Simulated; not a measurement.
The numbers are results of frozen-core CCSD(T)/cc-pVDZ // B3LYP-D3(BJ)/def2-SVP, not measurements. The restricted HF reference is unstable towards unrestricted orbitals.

Input for the program:
```yaml
crystal:
  periodic: [false, false, false]
  atoms:
    - { symbol: C, position_ang: [1.354241, -2.002852, 1.066985] }
    - { symbol: C, position_ang: [1.705192, -0.785108, 0.624192] }
    - { symbol: C, position_ang: [0.82206, 0.197508, -0.022646] }
    - { symbol: C, position_ang: [1.330931, 1.287821, -0.654695] }
    - { symbol: Si, position_ang: [3.140305, 1.741375, -0.842161] }
    - { symbol: C, position_ang: [-0.652119, -0.027967, 0.009143] }
    - { symbol: C, position_ang: [-1.325877, -0.250831, 1.223042] }
    - { symbol: C, position_ang: [-2.711645, -0.414913, 1.249107] }
    - { symbol: C, position_ang: [-3.448342, -0.371371, 0.061667] }
    - { symbol: C, position_ang: [-2.789338, -0.157005, -1.151595] }
    - { symbol: C, position_ang: [-1.403874, 0.015593, -1.176653] }
    - { symbol: H, position_ang: [2.095641, -2.669485, 1.514007] }
    - { symbol: H, position_ang: [0.329952, -2.374291, 0.988275] }
    - { symbol: H, position_ang: [2.755219, -0.48686, 0.720577] }
    - { symbol: H, position_ang: [0.605604, 1.977867, -1.1015] }
    - { symbol: H, position_ang: [3.230106, 3.02067, -1.602945] }
    - { symbol: H, position_ang: [3.805713, 1.930871, 0.482902] }
    - { symbol: H, position_ang: [3.909754, 0.694173, -1.57967] }
    - { symbol: H, position_ang: [-0.756581, -0.278041, 2.1541] }
    - { symbol: H, position_ang: [-3.220045, -0.574322, 2.203173] }
    - { symbol: H, position_ang: [-4.532458, -0.505422, 0.082462] }
    - { symbol: H, position_ang: [-3.356144, -0.128048, -2.085385] }
    - { symbol: H, position_ang: [-0.888339, 0.173142, -2.126525] }
basis:
  gaussian: { orbitals: cc-pVDZ }
correlation:
  method: ccsd_t
```

Output:

```
Functional definition: HF
2019 factors; integrals over basis functions are off by at most 1.1e-3 eV
mean field evaluation 1: about -18350.5801 eV, gradient 3.9e1 eV
mean field evaluation 2: about -18351.0768 eV, gradient 3.9e1 eV
mean field evaluation 4: about -18356.3960 eV, gradient 4.5e0 eV
mean field evaluation 8: about -18356.4609 eV, gradient 2.0e-1 eV
mean field evaluation 16: about -18355.4413 eV, gradient 1.2e1 eV
mean field -18356.46111405 eV, -674.5875034850 hartree, gradient 1.0e-6 eV, S^2 0.000000; 0 other end points of the search recorded, 0 dependent functions left out; unrestricted orbitals would lower it
15 core orbitals not correlated
reference -18356.46111405 eV, -674.5875034850 hartree; 28, 28 occupied and 175, 175 virtual orbitals, 2019 factors
second order -38.57031999 eV of doubles, -0.00000000 eV of singles
cycle   1  -39.43248984 eV  change   -8.6e-1 eV  update   1.6e-1
cycle   2  -40.64551757 eV  change    -1.2e0 eV  update   5.1e-2
cycle   3  -40.91632142 eV  change   -2.7e-1 eV  update   2.3e-2
cycle   4  -40.91952775 eV  change   -3.2e-3 eV  update   7.1e-3
cycle   5  -40.92353072 eV  change   -4.0e-3 eV  update   2.9e-3
cycle   6  -40.92410134 eV  change   -5.7e-4 eV  update   8.7e-4
cycle   7  -40.92378506 eV  change    3.2e-4 eV  update   3.5e-4
cycle   8  -40.92385166 eV  change   -6.7e-5 eV  update   1.6e-4
cycle   9  -40.92388069 eV  change   -2.9e-5 eV  update   6.1e-5
perturbative correction -1.79362441 eV, -0.0659144812 hartree
Total energy: -18399.17861914 eV, -676.1573428421 hartree
```

Cost: around 17 core-minutes (rough).
